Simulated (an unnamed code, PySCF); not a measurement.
Isomers of C2H2. Gas-phase values, no solvent. Strings in code marks are SMILES.

Quantity: electronic energy of isomers of C2H2 relative to `C#C`, in kcal/mol. The restricted reference of `[C]=C` is unstable towards unrestricted orbitals.

Level 1: frozen-core CCSDT(Q)/6-31g // B3LYP-D3(BJ)/def2-TZVP (unnamed code)
Level 2: B3LYP-D3(BJ)/def2-TZVP (PySCF)
Level 3: PBE-D3(BJ)/def2-TZVP // B3LYP-D3(BJ)/def2-TZVP (PySCF)
Level 4: HF/3-21G // B3LYP-D3(BJ)/def2-TZVP (PySCF)

| species | level 1 | level 2 | level 3 | level 4 |
|---|---|---|---|---|
| `[C]=C` | 47.9 | 43.0 | 44.9 | 38.4 |
